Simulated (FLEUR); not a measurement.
# 1 ML Cr on W(001), 3 substrate layers: which magnetic order is lowest, part 2 of 3

Wanted: the moments of 1 ML Cr on W(001), 3 substrate layers and the energy of each order that was tried.

FLEUR MaX-R8.1; PBE; all-electron FLAPW film, Dirac cores, scalar-relativistic bands.

So far, largest spin moment in the muffin-tin sphere (μB): step 2 (run 1 (ferro +)) 2.41.

## Step 3: Start 2: antiferro q=(1/2,1/2,0) +-

Another pattern of signs weighs the neighbour shells otherwise.

This order needs a doubled cell of 8 atoms. The mesh is halved along the doubled vector, so that both cells sample the same points. The k list default-1 (kpts.xml, not shown) is a Γ-centred 12×6×1 mesh.

Input file inp.xml:

```
<?xml version="1.0" encoding="UTF-8" standalone="no"?>
<fleurInput fleurInputVersion="0.39">
   <comment>
      CrW3
   </comment>
   <calculationSetup>
      <cutoffs Kmax="3.6" Gmax="10.8" GmaxXC="10.8" numbands="0"/>
      <scfLoop itmax="140" minDistance="0.00002" maxIterBroyd="15" imix="Anderson" alpha="0.03" precondParam="0.0" spinf="2.0" sdNocoIR="T"/>
      <coreElectrons ctail="T" frcor="F" kcrel="0" coretail_lmax="0"/>
      <xcFunctional name="pbe" relativisticCorrections="F"/>
      <magnetism jspins="2"/>
      <soc l_soc="F" theta="0.0" phi="0.0" spav="F"/>
      <expertModes spex="0" secvar="F"/>
      <geometryOptimization l_f="F" forcealpha="1.0" forcemix="BFGS" epsdisp="0.00001" epsforce="0.00001"/>
      <ldaU l_linMix="F" mixParam="0.05" spinf="1.0"/>
   </calculationSetup>
   <cell>
      <bzIntegration valenceElectrons="112.0" mode="hist" fermiSmearingEnergy="0.00183747">
         <kPointListSelection listName="default-1"/>
         <xi:include xmlns:xi="http://www.w3.org/2001/XInclude" href="kpts.xml"> </xi:include>
      </bzIntegration>
      <xi:include xmlns:xi="http://www.w3.org/2001/XInclude" href="sym.xml"> </xi:include>
      <filmLattice scale="1.0" dVac="14.06" dTilda="16.56">
         <bravaisMatrixFilm>
            <row-1>    5.9803973692603734     5.9803973692603734</row-1>
            <row-2>    0.0000000000000000    11.9607947385207467</row-2>
         </bravaisMatrixFilm>
         <vacuumEnergyParameters vacuum="1" spinUp="-.25" spinDown="-.25"/>
         <vacuumEnergyParameters vacuum="2" spinUp="-.25" spinDown="-.25"/>
      </filmLattice>
   </cell>
   <atomSpecies>
      <species name="Tungsten (W)" element="W" atomicNumber="74">
         <mtSphere radius="2.35" gridPoints="777" logIncrement="0.017"/>
         <atomicCutoffs lmax="8" lnonsphr="6"/>
         <electronConfig flipSpins="F">
            <coreConfig>(1s1/2) (2s1/2) (2p1/2) (2p3/2) (3s1/2) (3p1/2) (3p3/2) (4s1/2) (3d3/2) (3d5/2) (4p1/2) (4p3/2) (4d3/2) (4d5/2) (4f5/2) (4f7/2)</coreConfig>
            <valenceConfig>(5s1/2) (5p1/2) (5p3/2) (6s1/2) (5d3/2) (5d5/2)</valenceConfig>
            <stateOccupation state="(5d3/2)" spinUp="0.800000" spinDown="0.800000"/>
            <stateOccupation state="(5d5/2)" spinUp="1.200000" spinDown="1.200000"/>
         </electronConfig>
         <energyParameters s="6" p="6" d="5" f="5"/>
         <lo type="SCLO" l="0" n="5" eDeriv="0"/>
         <lo type="SCLO" l="1" n="5" eDeriv="0"/>
      </species>
      <species name="Chromium (3.500" element="Cr" atomicNumber="24">
         <mtSphere radius="2.35" gridPoints="777" logIncrement="0.016"/>
         <atomicCutoffs lmax="8" lnonsphr="6"/>
         <electronConfig flipSpins="F">
            <coreConfig>(1s1/2) (2s1/2) (2p1/2) (2p3/2)</coreConfig>
            <valenceConfig>(3s1/2) (3p1/2) (3p3/2) (4s1/2) (3d3/2) (3d5/2)</valenceConfig>
            <stateOccupation state="(4s1/2)" spinUp="0.5" spinDown="0.5"/>
            <stateOccupation state="(3d3/2)" spinUp="1.25" spinDown="0.75"/>
            <stateOccupation state="(3d5/2)" spinUp="3.0" spinDown="0.0"/>
         </electronConfig>
         <energyParameters s="4" p="4" d="3" f="4"/>
         <lo type="SCLO" l="0" n="3" eDeriv="0"/>
         <lo type="SCLO" l="1" n="3" eDeriv="0"/>
      </species>
      <species name="Chromium (-3.500" element="Cr" atomicNumber="24">
         <mtSphere radius="2.35" gridPoints="777" logIncrement="0.016"/>
         <atomicCutoffs lmax="8" lnonsphr="6"/>
         <electronConfig flipSpins="F">
            <coreConfig>(1s1/2) (2s1/2) (2p1/2) (2p3/2)</coreConfig>
            <valenceConfig>(3s1/2) (3p1/2) (3p3/2) (4s1/2) (3d3/2) (3d5/2)</valenceConfig>
            <stateOccupation state="(4s1/2)" spinUp="0.5" spinDown="0.5"/>
            <stateOccupation state="(3d3/2)" spinUp="0.75" spinDown="1.25"/>
            <stateOccupation state="(3d5/2)" spinUp="0.0" spinDown="3.0"/>
         </electronConfig>
         <energyParameters s="4" p="4" d="3" f="4"/>
         <lo type="SCLO" l="0" n="3" eDeriv="0"/>
         <lo type="SCLO" l="1" n="3" eDeriv="0"/>
      </species>
   </atomSpecies>
   <atomGroups>
      <atomGroup species="Tungsten (W)">
         <filmPos label="                   1">.0000000000 .0000000000 -4.2783482628</filmPos>
         <filmPos label="                   2">.0000000000 1.000/2.000 -4.2783482628</filmPos>
         <force calculate="T" relaxXYZ="TTT"/>
      </atomGroup>
      <atomGroup species="Tungsten (W)">
         <filmPos label="                   3">1.000/2.000 .0000000000 -1.2881198575</filmPos>
         <force calculate="T" relaxXYZ="TTT"/>
      </atomGroup>
      <atomGroup species="Tungsten (W)">
         <filmPos label="                   4">1.000/2.000 1.000/2.000 -1.2881198575</filmPos>
         <force calculate="T" relaxXYZ="TTT"/>
      </atomGroup>
      <atomGroup species="Tungsten (W)">
         <filmPos label="                   5">.0000000000 .0000000000 1.7020732216</filmPos>
         <filmPos label="                   6">.0000000000 1.000/2.000 1.7020732216</filmPos>
         <force calculate="T" relaxXYZ="TTT"/>
      </atomGroup>
      <atomGroup species="Chromium (3.500">
         <filmPos label="                   7">1.000/2.000 .0000000000 4.2783482628</filmPos>
         <force calculate="T" relaxXYZ="TTT"/>
      </atomGroup>
      <atomGroup species="Chromium (-3.500">
         <filmPos label="                   8">1.000/2.000 1.000/2.000 4.2783482628</filmPos>
         <force calculate="T" relaxXYZ="TTT"/>
      </atomGroup>
   </atomGroups>
   <output dos="F" band="F" slice="F">
      <bandDOS minEnergy="-.5*Htr" maxEnergy="0.5*Htr" sigma="0.015" storeEVData="T"/>
      <plotting iplot="0" polar="F">
         <plot TwoD="T" vec1="  1.0  0.0  0.0" vec2="  0.0  1.0  0.0" vec3="  0.0  0.0  1.0" zero="  0.0  0.0 -0.5" file="plot"/>
      </plotting>
      <moessbauerParams electricFieldGradient="F" isomerShift="F" coreHyperfine="F" valenceHyperfine="F"/>
   </output>
</fleurInput>
```

Input file crystal.txt:

```
CrW3
&input film=T cartesian=F /
3.16469000000  3.16469000000  0.00000000000
0.00000000000  6.32938000000  0.00000000000
0.00000000000  0.00000000000  1.00000000000
1.8897261246
1.0 1.0 1.0

8
74 0.00000000000  0.00000000000  -4.27834826283
74 0.00000000000  0.50000000000  -4.27834826283
74 0.50000000000  0.00000000000  -1.28811985750
74 0.50000000000  0.50000000000  -1.28811985750
74 0.00000000000  0.00000000000  1.70207322155
74 0.00000000000  0.50000000000  1.70207322155
24 0.50000000000  0.00000000000  4.27834826283 : 3.500
24 0.50000000000  0.50000000000  4.27834826283 : -3.500

&kpt div1=12 div2=6 div3=1 gamma=T /
```

On the command line:

```
OMP_NUM_THREADS=1 inpgen -f crystal.txt > inpgen.log  # inp.xml is then edited as shown
OMP_NUM_THREADS=1 mpirun -n 4 fleur_MPI > fleur.log
```

What it wrote:

```text
[banner, memory and clock lines left out]
Welcome to FLEUR        (www.flapw.de)
      MaX-Release 8.1          (www.max-centre.eu)

 ========== k-point set info ==========
 Selected k-point list: default-1
 k-point list type: mesh
 0 x 0 x 0
 Number of k points: 28

 ------------Calculation Setup---------------------------
 Number of PE/node        :            4
 Number of OMP-threads    :            1
 k-points in parallel     :            4
 pe's per k-point         :            1
 No of k-point loops      :            7
 Eigenvalue solver        :       lapack
 Number of basis functions:          991
 Approximate size of matrices (H+S) per k-point:         0.029 GB
 Iteration:     1   Distance:      44.08165710 me/bohr^3
 Iteration:     2   Distance:      18.70158781 me/bohr^3
 Iteration:     3   Distance:      30.33698259 me/bohr^3
 Iteration:     4   Distance:      12.20768813 me/bohr^3
 Iteration:     5   Distance:      15.38233225 me/bohr^3
 Iteration:     6   Distance:       8.05373529 me/bohr^3
 Iteration:     7   Distance:       5.53307481 me/bohr^3
 Iteration:     8   Distance:       6.50209573 me/bohr^3
 Iteration:     9   Distance:       5.51661132 me/bohr^3
 Iteration:    10   Distance:       4.25078402 me/bohr^3
[... 63 iterations left out ...]
 Iteration:    74   Distance:       0.00008657 me/bohr^3
 Iteration:    75   Distance:       0.00007585 me/bohr^3
 Iteration:    76   Distance:       0.00008006 me/bohr^3
 Iteration:    77   Distance:       0.00007400 me/bohr^3
 Iteration:    78   Distance:       0.00005796 me/bohr^3
 Iteration:    79   Distance:       0.00003203 me/bohr^3
 Iteration:    80   Distance:       0.00002394 me/bohr^3
 Iteration:    81   Distance:       0.00002240 me/bohr^3
 Iteration:    82   Distance:       0.00004063 me/bohr^3
 Iteration:    83   Distance:       0.00000632 me/bohr^3

 ********************************************************************
 Run finished successfully
 Stop message:
   all done
 ********************************************************************

--- out.xml (last complete iteration) ---
<iteration numberForCurrentRun="   83" overallNumber="   83">
         [... left out ...]
         <bandgap value="0.0000001561" units="eV"/>
         <sumValenceSingleParticleEnergies value="-132.2049096800" units="Htr"/>
         <FermiEnergy value="-0.1391263484" units="Htr"/>
         <valenceDensity>
            <mtCharges spin="1">
               <mtCharge atomType="1" total="5.6770643" s="1.1535826" p="3.0125919" d="1.4995080" f="0.0096113"/>
               <mtCharge atomType="2" total="5.7686926" s="1.1635600" p="3.0689068" d="1.5146706" f="0.0180956"/>
               <mtCharge atomType="3" total="5.7339573" s="1.1624649" p="3.0777161" d="1.4709354" f="0.0193869"/>
               <mtCharge atomType="4" total="5.7353744" s="1.1637344" p="3.0665382" d="1.4847825" f="0.0172133"/>
               <mtCharge atomType="5" total="7.1348083" s="1.1702136" p="3.1134055" d="2.8403585" f="0.0086031"/>
               <mtCharge atomType="6" total="5.4670236" s="1.1498787" p="3.0999551" d="1.2060974" f="0.0088634"/>
            </mtCharges>
            <mtCharges spin="2">
               <mtCharge atomType="1" total="5.6770643" s="1.1535826" p="3.0125919" d="1.4995080" f="0.0096113"/>
               <mtCharge atomType="2" total="5.7339574" s="1.1624649" p="3.0777161" d="1.4709354" f="0.0193869"/>
               <mtCharge atomType="3" total="5.7686927" s="1.1635600" p="3.0689068" d="1.5146706" f="0.0180956"/>
               <mtCharge atomType="4" total="5.7353744" s="1.1637344" p="3.0665383" d="1.4847825" f="0.0172133"/>
               <mtCharge atomType="5" total="5.4670242" s="1.1498787" p="3.0999551" d="1.2060979" f="0.0088634"/>
               <mtCharge atomType="6" total="7.1348088" s="1.1702136" p="3.1134055" d="2.8403590" f="0.0086031"/>
            </mtCharges>
            <spinDependentCharge spin="1" total="55.9999998" interstitial="8.7438426" mtSpheres="46.9293594" vacuum1="0.1200866" vacuum2="0.2067112"/>
            <spinDependentCharge spin="2" total="56.0000006" interstitial="8.7438426" mtSpheres="46.9293602" vacuum1="0.1200866" vacuum2="0.2067112"/>
            <totalCharge value="112.0000004640"/>
         </valenceDensity>
         [... left out ...]
         <magneticMomentsInMTSpheres units="muBohr">
            <globalMagMoment atomType="1" vec="0.00000   0.00000   0.00000"/>
            <localMagMoment atomType="1" vec="0.00000   0.00000   0.00000"/>
            <globalMagMoment atomType="2" vec="0.00000   0.00000   0.03473"/>
            <localMagMoment atomType="2" vec="0.00000   0.00000   0.03473"/>
            <globalMagMoment atomType="3" vec="0.00000   0.00000  -0.03473"/>
            <localMagMoment atomType="3" vec="0.00000   0.00000  -0.03473"/>
            <globalMagMoment atomType="4" vec="0.00000   0.00000   0.00000"/>
            <localMagMoment atomType="4" vec="0.00000   0.00000   0.00000"/>
            <globalMagMoment atomType="5" vec="0.00000   0.00000   1.66778"/>
            <localMagMoment atomType="5" vec="0.00000   0.00000   1.66778"/>
            <globalMagMoment atomType="6" vec="0.00000   0.00000  -1.66779"/>
            <localMagMoment atomType="6" vec="0.00000   0.00000  -1.66779"/>
         </magneticMomentsInMTSpheres>
         [... left out ...]
         <totalEnergy value="   -99098.2660478262" units="Htr">
            <sumOfEigenvalues value="   -60866.4923188416">
               <coreElectrons value="-60734.2874091616"/>
               <valenceElectrons value="-132.2049096800"/>
            </sumOfEigenvalues>
            <densityCoulombPotentialIntegral value="-169610.0946529186"/>
            <densityEffectivePotentialIntegral value="-172290.6614454613"/>
            <chargeDenXCDenIntegral value="-2049.6617294008"/>
            <FockExchangeEnergyValence value="0.0000000000"/>
            <FockExchangeEnergyCore value="0.0000000000"/>
         [... left out ...]
            <atomTypeDependentContributions atomType="3">
[... rest left out ...]
```

The job ended after 30 min (4 MPI ranks of Arm Neoverse V1, shared host; peak memory 0.83 GiB).

Spin moment in the muffin-tin sphere by atom:

| atom | spin moment in the muffin-tin sphere (μB) |
| --- | --- |
| W1 | 0.00 |
| W2 | 0.00 |
| W3 | 0.03 |
| W4 | -0.03 |
| W5 | 0.00 |
| W6 | 0.00 |
| Cr7 | 1.67 |
| Cr8 | -1.67 |

Read from the output:

- free energy: -2696601.2902 eV
- program's band gap on this mesh (in a metal only a level spacing): 1.56e-7 eV
- magnetization: 0 μB
- final state: antiferromagnetic

It lies 246 meV a seeded atom over the first start, and its largest moment is 1.67 μB against 2.41 μB.

## Step 4: Start 3: no spin polarisation

A spinless run gives the zero against which the gain from the moments is read.

The k list default-1 (kpts.xml, not shown) is a Γ-centred 12×12×1 mesh.

Input file inp.xml:

```
<?xml version="1.0" encoding="UTF-8" standalone="no"?>
<fleurInput fleurInputVersion="0.39">
   <comment>
      CrW3
   </comment>
   <calculationSetup>
      <cutoffs Kmax="3.6" Gmax="10.8" GmaxXC="10.8" numbands="0"/>
      <scfLoop itmax="140" minDistance="0.00002" maxIterBroyd="15" imix="Anderson" alpha="0.03" precondParam="0.0" spinf="2.0" sdNocoIR="T"/>
      <coreElectrons ctail="T" frcor="F" kcrel="0" coretail_lmax="0"/>
      <xcFunctional name="pbe" relativisticCorrections="F"/>
      <magnetism jspins="1"/>
      <soc l_soc="F" theta="0.0" phi="0.0" spav="F"/>
      <expertModes spex="0" secvar="F"/>
      <geometryOptimization l_f="F" forcealpha="1.0" forcemix="BFGS" epsdisp="0.00001" epsforce="0.00001"/>
      <ldaU l_linMix="F" mixParam="0.05" spinf="1.0"/>
   </calculationSetup>
   <cell>
      <bzIntegration valenceElectrons="56.0" mode="hist" fermiSmearingEnergy="0.00183747">
         <kPointListSelection listName="default-1"/>
         <xi:include xmlns:xi="http://www.w3.org/2001/XInclude" href="kpts.xml"> </xi:include>
      </bzIntegration>
      <xi:include xmlns:xi="http://www.w3.org/2001/XInclude" href="sym.xml"> </xi:include>
      <filmLattice scale="1.0" dVac="14.06" dTilda="16.56">
         <bravaisMatrixFilm>
            <row-1>    5.9803973692603734     0.0000000000000000</row-1>
            <row-2>    0.0000000000000000     5.9803973692603734</row-2>
         </bravaisMatrixFilm>
         <vacuumEnergyParameters vacuum="1" spinUp="-.25" spinDown="-.25"/>
         <vacuumEnergyParameters vacuum="2" spinUp="-.25" spinDown="-.25"/>
      </filmLattice>
   </cell>
   <atomSpecies>
      <species name="Tungsten (W)" element="W" atomicNumber="74">
         <mtSphere radius="2.35" gridPoints="777" logIncrement="0.017"/>
         <atomicCutoffs lmax="8" lnonsphr="6"/>
         <electronConfig flipSpins="F">
            <coreConfig>(1s1/2) (2s1/2) (2p1/2) (2p3/2) (3s1/2) (3p1/2) (3p3/2) (4s1/2) (3d3/2) (3d5/2) (4p1/2) (4p3/2) (4d3/2) (4d5/2) (4f5/2) (4f7/2)</coreConfig>
            <valenceConfig>(5s1/2) (5p1/2) (5p3/2) (6s1/2) (5d3/2) (5d5/2)</valenceConfig>
            <stateOccupation state="(5d3/2)" spinUp="0.800000" spinDown="0.800000"/>
            <stateOccupation state="(5d5/2)" spinUp="1.200000" spinDown="1.200000"/>
         </electronConfig>
         <energyParameters s="6" p="6" d="5" f="5"/>
         <lo type="SCLO" l="0" n="5" eDeriv="0"/>
         <lo type="SCLO" l="1" n="5" eDeriv="0"/>
      </species>
      <species name="Chromium (Cr)" element="Cr" atomicNumber="24">
         <mtSphere radius="2.35" gridPoints="777" logIncrement="0.016"/>
         <atomicCutoffs lmax="8" lnonsphr="6"/>
         <electronConfig flipSpins="F">
            <coreConfig>(1s1/2) (2s1/2) (2p1/2) (2p3/2)</coreConfig>
            <valenceConfig>(3s1/2) (3p1/2) (3p3/2) (4s1/2) (3d3/2) (3d5/2)</valenceConfig>
            <stateOccupation state="(4s1/2)" spinUp="0.500000" spinDown="0.500000"/>
            <stateOccupation state="(3d3/2)" spinUp="1.000000" spinDown="1.000000"/>
            <stateOccupation state="(3d5/2)" spinUp="1.500000" spinDown="1.500000"/>
         </electronConfig>
         <energyParameters s="4" p="4" d="3" f="4"/>
         <lo type="SCLO" l="0" n="3" eDeriv="0"/>
         <lo type="SCLO" l="1" n="3" eDeriv="0"/>
      </species>
   </atomSpecies>
   <atomGroups>
      <atomGroup species="Tungsten (W)">
         <filmPos label="                   1">.0000000000 .0000000000 -4.2783482628</filmPos>
         <force calculate="T" relaxXYZ="TTT"/>
      </atomGroup>
      <atomGroup species="Tungsten (W)">
         <filmPos label="                   2">1.000/2.000 1.000/2.000 -1.2881198575</filmPos>
         <force calculate="T" relaxXYZ="TTT"/>
      </atomGroup>
      <atomGroup species="Tungsten (W)">
         <filmPos label="                   3">.0000000000 .0000000000 1.7020732216</filmPos>
         <force calculate="T" relaxXYZ="TTT"/>
      </atomGroup>
      <atomGroup species="Chromium (Cr)">
         <filmPos label="                   4">1.000/2.000 1.000/2.000 4.2783482628</filmPos>
         <force calculate="T" relaxXYZ="TTT"/>
      </atomGroup>
   </atomGroups>
   <output dos="F" band="F" slice="F">
      <bandDOS minEnergy="-.5*Htr" maxEnergy="0.5*Htr" sigma="0.015" storeEVData="T"/>
      <plotting iplot="0" polar="F">
         <plot TwoD="T" vec1="  1.0  0.0  0.0" vec2="  0.0  1.0  0.0" vec3="  0.0  0.0  1.0" zero="  0.0  0.0 -0.5" file="plot"/>
      </plotting>
      <moessbauerParams electricFieldGradient="F" isomerShift="F" coreHyperfine="F" valenceHyperfine="F"/>
   </output>
</fleurInput>
```

Input file crystal.txt:

```
CrW3
&input film=T cartesian=F /
3.16469000000  0.00000000000  0.00000000000
0.00000000000  3.16469000000  0.00000000000
0.00000000000  0.00000000000  1.00000000000
1.8897261246
1.0 1.0 1.0

4
74 0.00000000000  0.00000000000  -4.27834826283
74 0.50000000000  0.50000000000  -1.28811985750
74 0.00000000000  0.00000000000  1.70207322155
24 0.50000000000  0.50000000000  4.27834826283

&kpt div1=12 div2=12 div3=1 gamma=T /
```

What it wrote:

```text
[banner, memory and clock lines left out]
Welcome to FLEUR        (www.flapw.de)
      MaX-Release 8.1          (www.max-centre.eu)

 ========== k-point set info ==========
 Selected k-point list: default-1
 k-point list type: mesh
 12 x 12 x 1
 Number of k points: 28

 [... set-up left out ...]
 Iteration:     1   Distance:      44.05270912 me/bohr^3
 Iteration:     2   Distance:      19.53445284 me/bohr^3
 Iteration:     3   Distance:      29.25203912 me/bohr^3
 Iteration:     4   Distance:      13.35637053 me/bohr^3
 Iteration:     5   Distance:      24.56774336 me/bohr^3
[...]
<FermiEnergy value="-0.1353758211" units="Htr"/>
         [... left out ...]
         <totalEnergy value="   -49549.1305666965" units="Htr">
            <sumOfEigenvalues value="   -30431.6916666865">
               <coreElectrons value="-30365.9791067022"/>
               <valenceElectrons value="-65.7125599843"/>
            </sumOfEigenvalues>
         [... left out ...]
            <freeEnergy value="-49549.1327088299"/>
            <extrapolationTo0K value="-49549.1316377632"/>
         </totalEnergy>
         <densityConvergence units="me/bohr^3">
            <chargeDensity spin="1" distance="0.0000150402"/>
         </densityConvergence>
      </iteration>
```

It took 86 s on 4 MPI ranks; peak memory 0.29 GiB; 5.7 min of CPU time.

This step gave:

* free energy: -1348300.5883 eV
* program's band gap on this mesh (in a metal only a level spacing): 0.001712 eV
* final state: non-magnetic (no spin polarisation)

It lies 302 meV a seeded atom over the first start.

## Step 5: Energies of the orders

Free energies are divided by the number of seeded atoms, so that cells of unlike size compare. Wavevectors q in the names are fractions of the primitive cell's reciprocal vectors.

Orders:

| start | final state | typed order kept | energy over the lowest (meV a seeded atom) | largest sphere moment (μB) | net moment (μB a primitive cell) | mesh matched | CPU time (s) |
| --- | --- | --- | --- | --- | --- | --- | --- |
| ferro + | ferromagnetic, with opposed induced moments | yes | 0 | 2.407 | 1.841 | yes | 875.7 |
| antiferro q=(1/2,1/2,0) +- | antiferromagnetic | yes | 245.7 | 1.668 | 0 | yes | 7233 |
| no spin polarisation | non-magnetic | - | 302.5 | 0 | 0 | yes | 344.2 |

[end of part 2 of 3]

[Logs and program files are shortened in this print: banners, set-up blocks, solver, clock and traceback lines can be left out without a mark of their own.]

[Logs are printed without paths, hosts, clocks, repeated set-up lines and the standing remarks that a program may print on its own settings, such as how far it seeks lower states.]

[Hosts, paths, dates, database ids (printed as entryN), source tags and the programs' standing remarks are cut or masked in the printed files.]

[Where a cell is said to come from a database of computed structures, the database is the Materials Project.]
